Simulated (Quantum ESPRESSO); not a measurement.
Output of a Quantum ESPRESSO run (abridged):

```
     Message from routine setup:
     using ibrav=0 with symmetry is DISCOURAGED, use correct ibrav instead
     G-vector sticks info
     --------------------
     sticks:   dense  smooth     PW     G-vecs:    dense   smooth      PW
     Sum        1177     955    283                26813    19195    3119

     bravais-lattice index     =            0
     lattice parameter (alat)  =       9.2590  a.u.
     unit-cell volume          =     561.2833 (a.u.)^3
     number of atoms/cell      =            2
     number of atomic types    =            2
     number of electrons       =        16.00
     number of Kohn-Sham states=           10
     kinetic-energy cutoff     =      40.0000  Ry
     charge density cutoff     =     200.0000  Ry
     scf convergence threshold =      1.0E-10
     mixing beta               =       0.7000
     number of iterations used =            8  plain     mixing
     Exchange-correlation=  SLA  PZ   NOGX NOGC
                           (   1   1   0   0   0   0   0)

     crystal axes: (cart. coord. in units of alat)
               a(1) = (   0.000000   0.707107   0.707107 )
               a(2) = (   0.707107   0.000000   0.707107 )
               a(3) = (   0.707107   0.707107   0.000000 )

     reciprocal axes: (cart. coord. in units 2 pi/alat)
               b(1) = ( -0.707107  0.707107  0.707107 )
               b(2) = (  0.707107 -0.707107  0.707107 )
               b(3) = (  0.707107  0.707107 -0.707107 )

     ./rb_lda_v1.uspp.F.UPF
     Pseudo is Ultrasoft + core correction, Zval =  9.0
     Using radial grid of  881 points,  6 beta functions with:
     Q(r) pseudized with  8 coefficients,  rinner =    1.900   1.900   1.900
                                                       1.900   1.900

     ./br_lda_v1.4.uspp.F.UPF
     Pseudo is Ultrasoft + core correction, Zval =  7.0
     Using radial grid of  879 points,  6 beta functions with:
     Q(r) pseudized with  8 coefficients,  rinner =    1.100   1.100   1.100
                                                       1.100   1.100

     atomic species   valence    mass     pseudopotential
     Rb                9.00    85.46780     Rb( 1.00)
     Br                7.00    79.90400     Br( 1.00)

     48 Sym. Ops., with inversion, found

   Cartesian axes

     site n.     atom                  positions (alat units)
         1        Rb     tau(   1) = (   0.0000000   0.0000000   0.0000000  )
         2        Br     tau(   2) = (   0.7071068   0.7071068   0.7071068  )

     number of k points=     8
                       cart. coord. in units 2pi/alat
        k(    1) = (   0.0000000   0.0000000   0.0000000), wk =   0.0312500
        k(    2) = (   0.1767767   0.1767767  -0.1767767), wk =   0.2500000
        k(    3) = (  -0.3535534  -0.3535534   0.3535534), wk =   0.1250000
   [... 5 lines left out ...]

     Dense  grid:    26813 G-vectors     FFT dimensions: (  45,  45,  45)

     Smooth grid:    19195 G-vectors     FFT dimensions: (  40,  40,  40)

     Initial potential from superposition of free atoms

     starting charge      15.4956, renormalised to      16.0000

     negative rho (up, down):  6.706E-02 0.000E+00

     Self-consistent Calculation

     iteration #  1     ecut=    40.00 Ry     beta= 0.70
     Davidson diagonalization with overlap
     ethr =  1.00E-02,  avg # of iterations =  2.6

     Threshold (ethr) on eigenvalues was too large:
     Diagonalizing with lowered threshold

     Davidson diagonalization with overlap
     ethr =  4.14E-04,  avg # of iterations =  1.4

     negative rho (up, down):  6.415E-02 0.000E+00

     total energy              =    -100.05652670 Ry
     estimated scf accuracy    <       0.06938832 Ry

     iteration #  2     ecut=    40.00 Ry     beta= 0.70
     Davidson diagonalization with overlap
     ethr =  4.34E-04,  avg # of iterations =  2.6

     negative rho (up, down):  6.528E-02 0.000E+00

     total energy              =    -100.07481298 Ry
     estimated scf accuracy    <       0.01062622 Ry

     iteration #  3     ecut=    40.00 Ry     beta= 0.70
     Davidson diagonalization with overlap
     ethr =  6.64E-05,  avg # of iterations =  2.0

     negative rho (up, down):  6.533E-02 0.000E+00

     total energy              =    -100.07710700 Ry
     estimated scf accuracy    <       0.00039280 Ry

   [... 3 blocks of this kind left out ...]

     iteration #  7     ecut=    40.00 Ry     beta= 0.70
     Davidson diagonalization with overlap
     ethr =  3.58E-10,  avg # of iterations =  2.0

     negative rho (up, down):  6.520E-02 0.000E+00

     total energy              =    -100.07718518 Ry
     estimated scf accuracy    <          3.8E-10 Ry

     iteration #  8     ecut=    40.00 Ry     beta= 0.70
     Davidson diagonalization with overlap
     ethr =  2.37E-12,  avg # of iterations =  4.5

     negative rho (up, down):  6.520E-02 0.000E+00

     End of self-consistent calculation

          k = 0.0000 0.0000 0.0000 (  2421 PWs)   bands (ev):

   -23.6533 -11.4598  -7.7257  -7.7257  -7.7257   0.7583   0.7583   0.7583
     4.6307   7.7900

          k = 0.1768 0.1768-0.1768 (  2418 PWs)   bands (ev):

   -23.6491 -11.4764  -7.7299  -7.7299  -7.7100   0.1848   0.5796   0.5796
     5.9016   7.5959

   [... 6 blocks of this kind left out ...]

     highest occupied, lowest unoccupied level (ev):     0.7583    4.6307

!    total energy              =    -100.07718518 Ry
     estimated scf accuracy    <          8.9E-12 Ry

     The total energy is the sum of the following terms:
     one-electron contribution =     -20.18237655 Ry
     hartree contribution      =      15.01393578 Ry
     xc contribution           =     -38.90414123 Ry
     ewald contribution        =     -56.00460318 Ry

     convergence has been achieved in   8 iterations

     negative rho (up, down):  6.520E-02 0.000E+00

     Forces acting on atoms (cartesian axes, Ry/au):

     atom    1 type  1   force =     0.00000000    0.00000000    0.00000000
     atom    2 type  2   force =     0.00000000    0.00000000    0.00000000

     Total force =     0.000000     Total SCF correction =     0.000000

     negative rho (up, down):  6.520E-02 0.000E+00
          total   stress  (Ry/bohr**3)                   (kbar)     P=      -16.10
  -0.00010942  -0.00000000  -0.00000000          -16.10       -0.00       -0.00
  -0.00000000  -0.00010942  -0.00000000           -0.00      -16.10       -0.00
  -0.00000000  -0.00000000  -0.00010942           -0.00       -0.00      -16.10

   JOB DONE.
```

Question: Write an input that gives this output.

Answer: Other spellings and defaults could give the same log, and not every line can be read from it. The input that was run (DFT, LDA (PZ), plane waves, GBRV 1.5 ultrasoft (LDA) pseudopotentials):

```fortran
&control
   calculation = 'scf',
   prefix = 'rbbr',
   outdir = './out',
   pseudo_dir = './',
   tprnfor = .true.,
   tstress = .true.,
/
&system
   ibrav = 0,
   nat = 2,
   ntyp = 2,
   ecutwfc = 40,
   ecutrho = 200,
   occupations = 'fixed',
   nbnd = 10,
/
&electrons
   conv_thr = 1.0d-10,
   mixing_beta = 0.7,
/
ATOMIC_SPECIES
Rb    85.4678  rb_lda_v1.uspp.F.UPF
Br    79.9040  br_lda_v1.4.uspp.F.UPF
ATOMIC_POSITIONS crystal
Rb    0.0000000000    0.0000000000    0.0000000000
Br    0.5000000000    0.5000000000    0.5000000000
K_POINTS automatic
4 4 4  0 0 0
CELL_PARAMETERS angstrom
   0.0000000000     3.4645900000     3.4645900000
   3.4645900000     0.0000000000     3.4645900000
   3.4645900000     3.4645900000     0.0000000000
```

The starting cell comes from a database of computed structures (which also holds hypothetical and non-ambient phases and stackings), without a prior relaxation at this level. Its lattice was rescaled by a random factor within 2.5 % of one.
